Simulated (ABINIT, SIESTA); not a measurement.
An ABINIT input for a self-consistent single point of Hf2Al3Au (P1, 6 atoms in the cell) (DFT, PBEsol, plane waves, norm-conserving pseudopotentials (PseudoDojo nc-sr-04 PBEsol standard)):

```
# Hf2Al3Au, PseudoDojo nc-sr-04 PBEsol standard
pp_dirpath "./"
pseudos "Hf.upf, Al.upf, Au.upf"
acell 9.6857406136 9.6857406136 9.6857400062
rprim
         0.5061343406    0.2922167263    0.8114415655
        -0.5061343406    0.2922167263    0.8114415655
         0.0000000000   -0.5844334892    0.8114416164
natom 6
ntypat 3
znucl 72 13 79
typat 1 1 2 2 2 3
xred
         0.3687350000    0.3888220000    0.3678050000
         0.6197240000    0.6177660000    0.6343160000
         0.4664030000    0.0153390000    0.0074290000
         0.0121160000    0.4908670000    0.0019210000
         0.0204420000    0.9736620000    0.5179600000
         0.0125800000    0.0135440000    0.9705690000
ecut 76 Ry
occopt 7
tsmear 0.00734986
nband 34
kptopt 1
ngkpt 4 4 4
nshiftk 1
shiftk 0 0 0
nstep 80
tolvrs 1.0e-12
prtwf 0
prtden 0
enunit 2
```

### Question
Give the SIESTA input for the same structure, mesh, smearing and functional.

### Answer
One input that does it (others would too):

```
# files in the folder: Hf.psml Al.psml Au.psml (PseudoDojo PBEsol standard)
SystemName  Hf2Al3Au
SystemLabel siesta

NumberOfAtoms                6
NumberOfSpecies              3
%block ChemicalSpeciesLabel
  1 72 Hf
  2 13 Al
  3 79 Au
%endblock ChemicalSpeciesLabel
LatticeConstant              1.0 Ang
%block LatticeVectors
     2.594178000    1.497749000    4.159022000
    -2.594178000    1.497749000    4.159022000
     0.000000000   -2.995498000    4.159022000
%endblock LatticeVectors
AtomicCoordinatesFormat      Bohr
%block AtomicCoordinatesAndAtomicSpecies
    -0.098472218    0.062117371    8.844684199  1
     0.009598676   -0.088142305   14.711295523  1
     2.211244705    1.321438319    3.844596685  2
    -2.346974295    1.412736449    3.968248822  2
     0.229328936   -2.948688719    4.024522216  2
    -0.004725804    0.240538885   -0.025991077  3
%endblock AtomicCoordinatesAndAtomicSpecies

XC.functional                GGA
XC.authors                   PBEsol
PAO.BasisSize                TZP
PAO.EnergyShift              0.01 Ry
MeshCutoff                   350 Ry
%block kgrid.MonkhorstPack
    4   0   0  0.0
    0   4   0  0.0
    0   0   4  0.0
%endblock kgrid.MonkhorstPack
OccupationFunction           MP
OccupationMPOrder            0
ElectronicTemperature        200.0 meV

MaxSCFIterations             150
SCF.Mixer.Method             Pulay
SCF.Mixer.Weight             0.2
SCF.Mixer.History            8
SCF.DM.Tolerance             1.0E-04
Diag.ParallelOverK           true
WriteForces                  true
Charge.Mulliken              end
```

Basis settings and potentials, where a program has them, do not carry over. This input uses DFT, GGA PBEsol, numerical atomic orbitals TZP, PseudoDojo PBEsol standard norm-conserving potentials (rewritten from UPF to PSML).

The starting cell comes from a database of computed structures (which also holds hypothetical and non-ambient phases and stackings), without a prior relaxation at this level. Its atoms were displaced at random from the sites of space group no. 166. For this run, on top of that: lattice scaled by 0.98.
